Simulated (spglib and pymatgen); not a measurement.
Lu3Al2 in P4₂/mnm

Space group P4₂/mnm (No. 136); a = 7.997 Å, b = 7.997 Å, c = 7.433 Å, α = 90.00°, β = 90.00°, γ = 90.00°

```
atom  site  symmetry       x       y       z
----  ----  --------  ------  ------  ------
Lu      4d      -4..  0.0000  0.5000  0.2500
Lu      4f      m.2m  0.1517  0.1517  0.0000
Lu      4g      m.2m  0.2021  0.2021  0.5000
Al      8j       ..m  0.3808  0.3808  0.1990
```

### Question
Do the factor-group analysis of the Γ-point phonons.

### Answer
Point group 4/mmm, 20 atoms in the primitive cell, 60 modes. Γ = 4A1g + 3A2g + 4B1g + 5B2g + 7Eg + 2A1u + 5A2u + 4B1u + B2u + 9Eu. Acoustic: A2u + Eu. IR active: 4A2u + 8Eu. Raman active: 4A1g + 4B1g + 5B2g + 7Eg. Silent: 3A2g + 2A1u + 4B1u + B2u. (Labels as in phonopy's character tables, standard setting.)

The structure is the DFT-relaxed one (GGA, GGA+U or r2SCAN) of Materials Project entry mp-16508. (spglib and pymatgen; tolerance 0.01 Å.)
